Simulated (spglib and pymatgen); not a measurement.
This cell was written in a non-standard basis with a shifted origin.

```cif
data_As7Ni12Y2
_chemical_formula_sum 'As7 Ni12 Y2'
_space_group_name_H-M_alt 'P 1'
_space_group_IT_number 1
_cell_length_a 9.35265
_cell_length_b 16.64453
_cell_length_c 10.10427
_cell_angle_alpha 150.125
_cell_angle_beta 22.239
_cell_angle_gamma 147.443
loop_
_space_group_symop_operation_xyz
  'x, y, z'
loop_
_atom_site_label
_atom_site_type_symbol
_atom_site_fract_x
_atom_site_fract_y
_atom_site_fract_z
_atom_site_occupancy
As1 As 0.68760 0.01529 0.69238 1
As2 As 0.60050 0.13409 0.31118 1
As3 As 0.87340 0.71729 0.39438 1
As4 As 0.48353 0.42136 0.59844 1
As5 As 0.07930 0.30439 0.48148 1
As6 As 0.77080 0.82559 0.00268 1
As7 As 0.38960 0.53149 0.20858 1
Ni1 Ni 0.35710 0.14249 0.31958 1
Ni2 Ni 0.40950 0.80029 0.47738 1
Ni3 Ni 0.77270 0.30609 0.98318 1
Ni4 Ni 0.53870 0.85749 0.03458 1
Ni5 Ni 0.09880 0.32579 0.00288 1
Ni6 Ni 0.07910 0.63219 0.30928 1
Ni7 Ni 0.76240 0.57379 0.75088 1
Ni8 Ni 0.60460 0.46839 0.14548 1
Ni9 Ni 0.86450 0.36619 0.54328 1
Ni10 Ni 0.04740 0.04039 0.21748 1
Ni11 Ni 0.93650 0.99539 0.67248 1
Ni12 Ni 0.33110 0.54779 0.72488 1
Y1 Y 0.15020 0.75469 0.93178 1
Y2 Y 0.31686 0.08802 0.76511 1
```

Problem. What is the symmetry of this crystal? Give space group, standard cell and sites.

Solution. Hexagonal, point group -6, Pearson symbol hP21; the primitive cell holds 21 atoms. Sites, in one of the equivalent choices of origin:

Space group P-6 (No. 174); a = b = 9.3526 Å, c = 3.8242 Å, α = β = 90.00°, γ = 120.00°

| atom | site | symmetry | x | y | z |
|---|---|---|---|---|---|
| Y | 1e | -6.. | 0.6667 | 0.3333 | 0.0000 |
| Y | 1d | -6.. | 0.3333 | 0.6667 | 0.5000 |
| Ni | 3j | m.. | 0.0552 | 0.6190 | 0.0000 |
| Ni | 3j | m.. | 0.2789 | 0.1264 | 0.0000 |
| Ni | 3k | m.. | 0.4260 | 0.0470 | 0.5000 |
| Ni | 3k | m.. | 0.1153 | 0.2108 | 0.5000 |
| As | 3j | m.. | 0.1170 | 0.4042 | 0.0000 |
| As | 3k | m.. | 0.4061 | 0.2959 | 0.5000 |
| As | 1a | -6.. | 0.0000 | 0.0000 | 0.0000 |

Structure: Materials Project mp-1191314, relaxed with DFT. Analysis: spglib and pymatgen, 0.01 Å.
